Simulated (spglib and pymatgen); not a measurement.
Space group C2/m (No. 12); a = 10.3568 Å, b = 8.8032 Å, c = 6.6956 Å, α = 90.00°, β = 109.01°, γ = 90.00°

```csv
atom,site,symmetry,x,y,z
Cr,2c,2/m,0.5000,0.5000,0.5000
H,8j,1,0.3676,0.2380,0.3825
H,8j,1,0.2885,0.3676,0.2139
H,8j,1,0.4296,0.2890,0.1952
I,2b,2/m,0.0000,0.5000,0.0000
N,8j,1,0.1158,0.1702,0.6995
Cl,4i,m,0.1548,0.0000,0.3157
```

Q: Which reflections appear in the electron diffraction pattern down [100]?

A: one of each Friedel pair, out to 0.66 1/Å (kinematic intensities, thin crystal, no double diffraction; above 0.5 % of the strongest):

```tsv
hkl	g (1/Å)	d (Å)	I (%)
001	0.158	6.330	2.9
020	0.227	4.402	100
021	0.277	3.614	3.0
0 2 -1	0.277	3.614	3.0
022	0.389	2.570	41
0 2 -2	0.389	2.570	41
040	0.454	2.201	75
003	0.474	2.110	54
023	0.526	1.903	11
0 2 -3	0.526	1.903	11
042	0.553	1.807	19
0 4 -2	0.553	1.807	19
004	0.632	1.583	24
043	0.657	1.523	8.9
0 4 -3	0.657	1.523	8.9
```

The structure is the DFT-relaxed one (GGA, GGA+U or r2SCAN) of Materials Project entry mp-1181888. Analysis: spglib and pymatgen, 0.01 Å.
